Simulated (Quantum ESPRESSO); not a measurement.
Quantum ESPRESSO 7.5 runs on several systems. Levels: (1) DFT, PBE, plane waves, PseudoDojo 0.5 standard norm-conserving PBE (local tails restored to the Coulomb form); (2) DFT, PBE, plane waves, SSSP 1.1.2 efficiency PBE. Common settings: task = scf, occupations = smearing, tprnfor = true, tstress = false, diagonalization = david (default), mixing_mode = plain (default), mixing_beta = 0.7 (default), mixing_ndim = 8 (default).

One run each, counts alone.

```tsv
no.	system	kind	level	k_points	ecutwfc	ecutrho	smearing	k-points computed	bands	electrons	layout	SCF iterations
1	diamond-structure Si with 1 Ge on Si sites (Si15Ge), unrelaxed at the host's lattice constant, 16 atoms	group-14 elements, bulk	(1)	3×3×3	78 Ry	312 Ry	gaussian	4	44	74	8 ranks	10
2	rock-salt NiO (type II order), antiferromagnetic, atoms displaced, 4 atoms, spin-polarised from an antiferromagnetic start (nspin = 2, starting_magnetization ±0.2 on Ni)	compound, bulk, spin-polarised	(2)	5×5×5	45 Ry	360 Ry	gaussian	63	29	48	8 ranks	17
3	bcc Fe with 1 Cu on Fe sites (Fe7Cu), unrelaxed at the host's lattice constant, 8 atoms, spin-polarised from a ferromagnetic start (nspin = 2, starting_magnetization 0.3 on Fe)	metal, bulk, spin-polarised	(2)	3×3×3	45 Ry	360 Ry	mv	4	79	131	8 ranks	16
4	bcc Ta, atoms displaced (Ta12), 12 atoms	metal, long cell	(1)	4×4×1	58 Ry	232 Ry	mv	10	94	156	8 ranks	35
5	bcc Li, atoms displaced (Li12), 12 atoms	metal, bulk	(1)	2×3×3	74 Ry	296 Ry	mv	10	22	36	8 ranks	9
6	W(110) slab of 3 layers, 1x1, atoms displaced, unrelaxed, 3 atoms	metal, slab or sheet	(2)	8×9×1	45 Ry	360 Ry	mv	69	25	42	8 ranks	13
```

Changes, each made alone in every run:
A. mixing_mode: plain (default) → TF; mixing_beta: 0.7 (default) → 1
B. mixing_beta: 0.7 (default) → 1

Q: Where does each change help in SCF iterations, and where does it hurt (bar: 25 % and three or more)?

A: 
- A helps for 1, 4, 5 and costs for 6; within the bar: 2, 3.
- B helps for no system and costs for 4, 6; within the bar: 1, 3, 5; another result: 2.

```tsv
no.	before	A (ratio)	B (ratio)
1	10	7 (0.70)	10 (1.0)
2	17	17 (1.0)	another result
3	16	19 (1.2)	15 (0.94)
4	35	9 (0.26)	44 (1.3)
5	9	6 (0.67)	9 (1.0)
6	13	20 (1.5)	17 (1.3)
```

Pairs with a ratio agree in their result (bars such as 1.0 meV/atom in energy, 10 meV/Å in forces (largest component)).
